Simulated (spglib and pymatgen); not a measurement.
Mg$_{2}$Mn$_{3}$O$_{8}$ in Pmn2₁

```cif
data_Mg4Mn6O16
_chemical_formula_sum 'Mg4 Mn6 O16'
_space_group_name_H-M_alt 'Pmn21'
_space_group_IT_number 31
_space_group_name_Hall 'P 2ac -2'
_cell_length_a 5.74694
_cell_length_b 4.88050
_cell_length_c 9.37742
_cell_angle_alpha 90.000
_cell_angle_beta 90.000
_cell_angle_gamma 90.000
loop_
_atom_site_label
_atom_site_type_symbol
_atom_site_symmetry_multiplicity
_atom_site_Wyckoff_symbol
_atom_site_fract_x
_atom_site_fract_y
_atom_site_fract_z
_atom_site_occupancy
Mg1 Mg 2 a 0.00000 0.18530 0.27920 1
Mg2 Mg 2 a 0.00000 0.17840 0.68490 1
Mn1 Mn 2 a 0.00000 0.81560 0.00240 1
Mn2 Mn 4 b 0.24010 0.67670 0.49960 1
O1 O 2 a 0.00000 0.82230 0.39250 1
O2 O 2 a 0.00000 0.14910 0.89470 1
O3 O 2 a 0.00000 0.48460 0.10840 1
O4 O 2 a 0.50000 0.44790 0.11260 1
O5 O 4 b 0.22070 0.00790 0.11870 1
O6 O 4 b 0.26320 0.35290 0.39720 1
```

Question: Decompose the zone-centre vibrations into irreducible representations and say which are IR or Raman active.

Answer: Point group mm2, 26 atoms in the primitive cell, 78 modes. Γ = 23A1 + 16A2 + 16B1 + 23B2. Acoustic: A1 + B1 + B2. IR active: 22A1 + 15B1 + 22B2. Raman active: 22A1 + 16A2 + 15B1 + 22B2. Silent: none. (Labels as in phonopy's character tables, standard setting.)

Question: Can this crystal be polar, piezoelectric or chiral, and how many independent tensor components has it?

Answer: 
| Quantity | Result |
|---|---|
| Point group | mm2 |
| Centre of inversion | no |
| Chiral (Sohncke) group | no |
| Spontaneous polarisation | allowed, components z |
| Dielectric tensor | 3 independent; non-zero ε11, ε22, ε33 |
| Piezoelectric tensor | 5 independent; non-zero d15, d24, d31, d32, d33 |
| Elastic tensor | 9 independent; non-zero C11, C12, C13, C22, C23, C33, C44, C55, C66 |

(Cartesian frame: a along x, b in the xy plane; Voigt indices.)

Structure: Materials Project mp-770423, relaxed with DFT. (spglib and pymatgen; tolerance 0.01 Å.)
